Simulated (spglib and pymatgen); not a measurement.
```
Ho5BiAu2
1.0
   -4.03268     4.03268     6.49913
    4.03268    -4.03268     6.49913
    4.03268     4.03268    -6.49913
Ho Bi Au
10 2 4
Cartesian
  0.00000   0.00000   0.00000
  0.00000   0.00000   6.49913
  5.27596   1.24328  -1.81170
 -1.24328   2.78940   8.31083
  2.78940   1.24328   4.68744
  1.24328   2.78940   1.81170
 -1.24328   2.78940   4.68744
  5.27596   1.24328   1.81170
  1.24328   2.78940  -1.81170
  2.78940   1.24328   8.31083
  0.00000   0.00000   9.74870
  0.00000   0.00000   3.24957
  1.11552   5.14820   0.00000
  2.91716  -1.11552   6.49913
  2.91716   1.11552   0.00000
  1.11552   2.91716   6.49914
```

**Question.** Compute the reciprocal basis b1, b2, b3 (a_i·b_j = 2π δ_ij).

**Answer.** rows in 1/Å:
```
0.0000  0.7790  0.4834
0.7790  0.0000  0.4834
0.7790  0.7790  0.0000
```

Zone volume 0.5867 Å⁻³.

**Question.** How many irreducible k-points remain of a Γ-centred 6×6×6 mesh, with time reversal?

**Answer.** 30 of 216.

**Question.** Give a standard band path and its points in this reciprocal basis.

**Answer.** One answer among several that fit: the path of Hinuma et al. (seekpath, lattice type tI2): Γ–X, X–P, P–N, N–Γ, Γ–M, M–S, S_0–Γ, X–R, G–M.

| point | k1 | k2 | k3 |
|---|---|---|---|
| Γ | 0.0000 | 0.0000 | 0.0000 |
| X | 0.0000 | 0.0000 | 0.5000 |
| P | 0.2500 | 0.2500 | 0.2500 |
| N | 0.0000 | 0.5000 | 0.0000 |
| M | 0.5000 | 0.5000 | -0.5000 |
| S | 0.3463 | 0.6537 | -0.3463 |
| S_0 | -0.3463 | 0.3463 | 0.3463 |
| R | -0.1925 | 0.1925 | 0.5000 |
| G | 0.5000 | 0.5000 | -0.1925 |

The structure is the DFT-relaxed one (GGA, GGA+U or r2SCAN) of Materials Project entry mp-1188851. Analysis: spglib and pymatgen, 0.01 Å.
